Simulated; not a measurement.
Input and output of a self-consistent single point for GaSb (R3m, 2 atoms in the cell) (unnamed code).

Method: PBEsol, default PAW files made with PBE (plane waves; the unnamed code).

```yaml
crystal:
  lattice:
    - [0.00000, 3.06525, 3.06525]
    - [3.06525, 0.00000, 3.06525]
    - [3.06525, 3.06525, 0.00000]
  atoms:
    - { symbol: Ga, position: [0.00471, 0.00471, 0.00471] }
    - { symbol: Sb, position: [0.25000, 0.25000, 0.25000] }
```

Reference input (self-consistent single point, DFT, PBEsol, plane waves, default PAW files made with PBE): basis.ecutwfc = 420 eV; kpoints.mp_grid.grid = 7 7 7; hamiltonian.xc = pbesol; hamiltonian.pseudopotentials = {kind: paw} (the program's default PAW files); scf.occupations.method = fermi_dirac; scf.occupations.width = 0.02 eV. This run's input differs from it in these lines:

Input for the unnamed code:
```diff
@@ -10,3 +10,3 @@
 basis:
-  ecutwfc: 420.0
+  ecutwfc: 735.0
 kpoints:
```

Output (repeated stretches shortened):

```
SCF iter   1: F=—  HF=-10151.514770 eV  |F-HF|=—  |Δ(HF+E_count)|=         —  Δρ=2.41e-3  dr2=4.43e-3  ethr=1.77e-3  ⟨swp⟩=6.1  Hψ=4342  notcnv=0
all-band conjugate gradients solve this SCF's bands
preconditioner: auto → none
SCF iter   2: F=—  HF=-10151.511759 eV  |F-HF|=—  |Δ(HF+E_count)|=   3.01e-3  Δρ=1.11e-3  dr2=5.20e-4  ethr=1.58e-5  ⟨swp⟩=2.6  Hψ=1865  notcnv=0
SCF iter   3: F=—  HF=-10151.511882 eV  |F-HF|=—  |Δ(HF+E_count)|=   1.23e-4  Δρ=3.14e-4  dr2=4.92e-5  ethr=1.86e-6  ⟨swp⟩=2.0  Hψ=1560  notcnv=0
SCF iter   4: F=—  HF=-10151.511880 eV  |F-HF|=—  |Δ(HF+E_count)|=   2.09e-6  Δρ=1.61e-4  dr2=1.03e-5  ethr=1.76e-7  ⟨swp⟩=3.0  Hψ=1608  notcnv=0
SCF iter   5: F=—  HF=-10151.511880 eV  |F-HF|=—  |Δ(HF+E_count)|=   3.24e-7  Δρ=7.21e-5  dr2=1.92e-6  ethr=3.68e-8  ⟨swp⟩=2.2  Hψ=1326  notcnv=0
SCF iter   6: F=—  HF=-10151.511881 eV  |F-HF|=—  |Δ(HF+E_count)|=   7.05e-7  Δρ=2.01e-5  dr2=1.43e-7  ethr=6.85e-9  ⟨swp⟩=2.5  Hψ=1195  notcnv=0
SCF iter   7: F=-10151.511881 eV  HF=-10151.511881 eV  |F-HF|=1.00e-9  |Δ(HF+E_count)|=   6.16e-8  Δρ=2.05e-6  dr2=2.80e-9  ethr=3.57e-10  ⟨swp⟩=6.0  Hψ=4067  notcnv=0
SCF 1 converged in 7 iterations: F = -10151.511881 eV  dr2 = 2.80e-9
Free energy (F): -10151.511881 eV
Internal energy: -10151.511719 eV  (E = F + TS)
E sigma→0 (E₀):  -10151.511800 eV
Entropy (-TS):   -0.000162 eV (-0.081 meV/atom)
Fermi energy:    7.573720 eV
--- Forces (eV/Å), atoms counted from 1 ---
  atom   1  Ga    -0.23662356    -0.23662356    -0.23662356
  atom   2  Sb     0.23662566     0.23662566     0.23662566
--- Stress (GPa, compression-positive) ---
       -0.375964       0.586999       0.586999
        0.586999      -0.375964       0.586999
        0.586999       0.586999      -0.375964
  P = ⅓ Tr σ = -0.3760 GPa (-3.760 kbar)
  The stress holds the Pulay correction. Without it, at fixed plane waves, as pw.x and ABINIT print it: P = -0.3766 GPa
```

The run converged in 7 iterations. Against the reference run the free energy drops by 1.5 meV/atom, the pressure moves little (-0.37 to -0.38 GPa) and the largest force stays at 0.410 eV/Å.

The starting cell has typed, rounded lattice constants, without a prior relaxation at this level. Its lattice was rescaled by up to half a per cent. One atom was moved a little off its site on purpose. The unnamed code's pressure includes its estimate of the finite-basis (Pulay) stress. The run gives no clean gap (levels at the Fermi energy touch, overlap or are partly filled at this smearing), which alone does not show that the compound is a metal.
